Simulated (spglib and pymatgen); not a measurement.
Simulated powder pattern, Cu Kα, λ = 1.54184 Å (kinematic, ideal powder, no thermal factors, no anomalous dispersion; the 14 strongest lines at most, above 1 %, up to 2θ = 90°):

```
2θ (°)  I/Imax (%)
------  ----------
12.77           48
17.88          100
18.32           70
21.31           68
25.71           65
28.52           68
31.76           41
32.01           43
41.50           22
43.40           24
46.73           32
49.65           20
49.83           29
54.27           16
```

Task: Which structure gives this pattern?
A) Sm2(SO4)3, C2/c (No. 15), a = 21.2991 Å, b = 6.6267 Å, c = 6.8230 Å, α = γ = 90.00°, β = 107.09°
B) Sc2(SO4)3, R-3c, hexagonal axes (No. 167), a = b = 8.7784 Å, c = 22.6614 Å, α = β = 90.00°, γ = 120.00°
C) Ce3S2O3, Pnma (No. 62), a = 6.8415 Å, b = 3.9662 Å, c = 21.5243 Å, α = β = γ = 90.00°
D) La2(SO4)3, R-3c, hexagonal axes (No. 167), a = b = 9.6842 Å, c = 24.6058 Å, α = β = 90.00°, γ = 120.00°

Result: D, La2(SO4)3, R-3c, hexagonal axes (No. 167), a = b = 9.6842 Å, c = 24.6058 Å, α = β = 90.00°, γ = 120.00°

Other candidates: Sc2(SO4)3, DFT-relaxed, Materials Project mp-16800; Ce3S2O3, DFT-relaxed, Materials Project mp-510277; Sm2(SO4)3, DFT-relaxed, Materials Project mp-1208980.

Structure: Materials Project mp-2713773, relaxed with DFT. Analysis: spglib and pymatgen, 0.01 Å.
